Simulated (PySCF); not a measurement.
Gas-phase reaction: GeF4 + 2 H + GeF2 ⇌ 2 GeHF3

Method: PySCF energies (xtb for GFN2) plus ideal-gas RRHO corrections (1 bar). † marks an energy on the PBE0/def2-TZVP geometry and frequencies; other levels use their own. CCSD(T) freezes the core. Open shells (unrestricted): H (multiplicity 2); the rest are closed-shell singlets. GFN2 has no spin-polarisation term. B3LYP is the form with VWN-RPA correlation. Ge: all electrons, no relativistic terms. GeHF3: computed as isolated molecules; such fragments, hydroxides, amides, oligomers or adducts are transient or little studied in the gas. CCSD(T) isn't extrapolated to the basis-set limit.

M06-2X/def2-TZVP† gives ΔH°(298 K) = -499 kJ.

What do CCSD(T)/def2-TZVPP†, B3LYP/def2-TZVP†, GFN2-xTB give?

CCSD(T)/def2-TZVPP†: -506 kJ; B3LYP/def2-TZVP†: -480 kJ; GFN2-xTB: -469 kJ. For scale, ΔH°(298 K) is -499 kJ at this level, -485 kJ at ωB97M-V/def2-TZVP†, and runs from -532 to -403 kJ over the 20 levels computed.
